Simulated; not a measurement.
A model phase of SiNi is hexagonal.

Simulated powder pattern, Fe Kα, λ = 1.93735 Å (kinematic, ideal powder, no thermal factors, no anomalous dispersion; the 18 strongest lines at most, above 1 %, up to 2θ = 90°):

```
2θ (°)  I/Imax (%)
------  ----------
37.11           89
44.24           26
47.51          7.8
61.77          100
66.89           55
79.05         10.0
83.75          4.3
86.10          8.1
86.14          4.1
```

Problem. What lattice and cell parameters give these lines?

Solution. Centring P, a = 3.515 Å, b = 3.515 Å, c = 4.809 Å, α = 90.00°, β = 90.00°, γ = 120.00°. Lines: 37.11° (1 0 -1 0), 44.24° (1 0 -1 1), 47.51° (0002), 61.77° (1 0 -1 2), 66.89° (1 1 -2 0), 79.05° (2 0 -2 0), 83.75° (2 0 -2 1), 86.10° (1 1 -2 2), 86.14° (1 0 -1 3). The structure behind the pattern has space group P6₃/mmc (No. 194); the lines alone need not fix it.

Cell and atoms are relaxed ones (PBE, not spin-polarised, no dispersion term). These elements were put into this structure type; it need not be a real phase. By spglib and pymatgen, symprec 0.01 Å.
